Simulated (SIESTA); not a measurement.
SIESTA 5.4.2, DFT, PBE, numerical atomic orbitals DZP, PseudoDojo PBE standard norm-conserving (rewritten from UPF to PSML): Al2Cu, atoms displaced (from the phase in space group 140, mp-998) (Al4Cu2), 6 atoms. Basis and mesh were picked for this test and aren't claimed converged.

```
Item                                                         Value
----------------------------  ------------------------------------
cell                          4.87, 4.87, 4.87 Å; 104, 104, 121.1°
distance to the nearest atom                        2.33 to 2.55 Å
task                                                           scf
k mesh                                                       8×8×6
PAO.BasisSize                                                  DZP
PAO.EnergyShift                                            0.01 Ry
MeshCutoff                                                  300 Ry
ElectronicTemperature                                       1000 K
MaxSCFIterations                                               200
SCF.DM.Tolerance                                            0.0001
Diag.ParallelOverK                                            true
SolutionMethod                                    diagon (default)
Diag.Algorithm                        Divide-and-Conquer (default)
SCF.H.Tolerance                                 0.001 eV (default)
k-points                                                       223
basis orbitals                                                  90
electrons                                                       50
real-space mesh                                           48×48×50
```

Settings of this run: SCF.Mixer.Method = Pulay, SCF.Mixer.Weight = 0.01, SCF.Mixer.History = 6, SCF.Mix = Hamiltonian, SCF.Mixer.Variant = stable; 2 ranks.

```
iteration   FreeEng (eV)     dDmax  dHmax (eV)
---------  -------------  --------  ----------
1          -10067.800924  1.084646    2.622293
2          -10187.756919  0.207960   98.604541
3          -10561.380230  0.616794   15.560075
4          -10568.954012  0.153486    1.777506
5          -10537.737351  0.695179   32.891892
6          -10558.314750  0.418276   17.851585
7          -10564.533174  0.340201   12.900134
8          -10566.187590  0.077744   10.244302
9          -10564.652672  0.041518   12.487085
10         -10568.862376  0.224780    4.799728
11         -10568.224136  0.151501    6.590039
12         -10568.410226  0.145762    5.984452
13         -10569.524740  0.076205    1.748900
14         -10568.305163  0.082532    6.186000
15         -10569.568069  0.079713    1.269336
16         -10569.609681  0.019797    0.619966
17         -10569.583100  0.005887    1.028747
18         -10569.609230  0.005264    0.583003
19         -10569.619771  0.006348    0.039833
20         -10569.619794  0.000484    0.018451
21         -10569.619804  0.000168    0.009138
22         -10569.619809  0.000664    0.006411
23         -10569.619810  0.000049    0.003275
24         -10569.619812  0.000476    0.002560
25         -10569.619812  0.000013    0.002518
26         -10569.619813  0.000052    0.001877
27         -10569.619813  0.000006    0.001805
28         -10569.619813  0.000105    0.000963
29         -10569.619813  0.000001    0.000951
```

It converged after 29 SCF iterations.

Q: The cycle is slow. Which setting should be changed?

A: Several could match; the one computed here: SCF.Mixer.Weight = 0.1 (11 SCF iterations) or SCF.Mixer.Weight = 0.35 (14 SCF iterations), all else kept. The other changes of this size gave: SCF.Mixer.Weight = 0.8 (15); SCF.Mixer.Weight = 0.5 (18); SCF.Mixer.Weight = 0.02 (21). The first change moves the result by: energy equal as printed, forces (largest component) 0.15 meV/Å, pressure under 0.001 GPa. Counts are of single runs.
